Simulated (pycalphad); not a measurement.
# Effect of W content in Al-W

CALPHAD calculation (pycalphad, COST 507 light-alloy database (1999)), 1 atm. The data set is of 1999 and partly superseded. Phase fractions are per mole of atoms.

```
alloy             liquidus (°C)  first solid  solidus (°C)             phases at 502 °C
----------------  -------------  -----------  ------------  ---------------------------
Al-5.55W (at.%)            1263         AL4W           660      AL12W 0.72, FCC_A1 0.28
Al-8.33W (at.%)            1301         AL4W           696        AL12W 0.93, AL5W 0.07
Al-11.1W (at.%)            1323         AL4W           696        AL12W 0.62, AL5W 0.38
Al-16.65W (at.%)           1371      AL77W23           696  AL5W 1.00, AL12W under 0.01
```

Database names, with the compositions (at.%) that they take in these runs: AL4W: Al 80 W 20; AL5W: Al 83 W 17; AL12W: Al 92 W 8; AL77W23: Al 77 W 23. FCC_A1 is fcc.
